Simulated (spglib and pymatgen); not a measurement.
Space group P2₁/c (No. 14); a = 5.480 Å, b = 5.800 Å, c = 9.578 Å, α = 90.00°, β = 124.85°, γ = 90.00°

| atom | site | symmetry | x | y | z |
|---|---|---|---|---|---|
| Nd | 4e | 1 | 0.2322 | 0.4322 | 0.2510 |
| Ni | 2d | -1 | 0.5000 | 0.0000 | 0.5000 |
| Pt | 2a | -1 | 0.0000 | 0.0000 | 0.0000 |
| O | 4e | 1 | 0.3538 | 0.0330 | 0.2493 |
| O | 4e | 1 | 0.1376 | 0.2030 | 0.4460 |
| O | 4e | 1 | 0.7493 | 0.1977 | 0.0524 |

### Question
Which lines does a powder of this crystal give with Cu Kα radiation (λ = 1.54184 Å)?

### Answer
Simulated powder pattern, Cu Kα, λ = 1.54184 Å (kinematic, ideal powder, no thermal factors, no anomalous dispersion; the 30 strongest lines at most, above 1 %, up to 2θ = 90°):

```csv
2θ (°),I/Imax (%),hkl
19.02,25,(011)
19.74,17,(100)
19.76,5.7,(-1 0 2)
25.06,10,(110)
25.07,10,(-1 1 2)
30.83,42,(020)
31.98,100,(111)
32.00,99,(-1 1 3)
32.68,49,(-2 0 2)
32.92,14,(021)
38.09,13,(-2 1 3)
45.55,38,(-2 2 2)
46.19,26,(004)
46.72,7.9,(023)
47.06,6.6,(-2 2 1)
47.08,6.6,(-2 2 3)
51.45,10,(130)+(-2 2 4)
51.46,9.2,(-1 3 2)
55.56,9.9,(131)
55.57,9.9,(-1 3 3)
56.57,18,(024)
57.70,11,(202)
57.76,11,(-2 0 6)
57.88,21,(-3 1 1)
57.91,21,(-3 1 5)
66.86,10,(222)
66.91,10,(-2 2 6)
68.49,5.8,(-4 0 4)
76.53,8.6,(115)
76.57,8.5,(-1 1 7)
```

Coordinates from mp-1209936 of the Materials Project (computed, not measured). (spglib and pymatgen; tolerance 0.01 Å.)
